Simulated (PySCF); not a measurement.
Gas-phase reaction: 2 AlH3 + 2 N + 3 H2 → 2 AlH3.NH3

Computed with PySCF and rigid-rotor harmonic-oscillator thermochemistry at 1 bar. † marks an energy on the PBE0/def2-TZVP geometry and frequencies. MP2 freezes the core. Open shells (unrestricted): N (multiplicity 4); the rest are closed-shell singlets. Adducts (AlH3.NH3) have no counterpoise correction, and HF, PBE, BLYP, B3LYP and PBE0 lack dispersion. AlH3, AlH3.NH3: computed as isolated molecules; such fragments, hydroxides, amides, oligomers or adducts are transient or little studied in the gas. MP2 isn't extrapolated to the basis-set limit.

```tsv
level	ΔH°(298 K), kJ
HF/def2-TZVP†	…
MP2/def2-SVP†	-1216
PBE0/def2-QZVP†	…
r2SCAN/def2-TZVP†	-1255
ωB97X-V/def2-TZVP†	-1284
```

Q: What belongs in the gaps?

A: 
- HF/def2-TZVP†, ΔH°(298 K), kJ: -735
- PBE0/def2-QZVP†, ΔH°(298 K), kJ: -1303
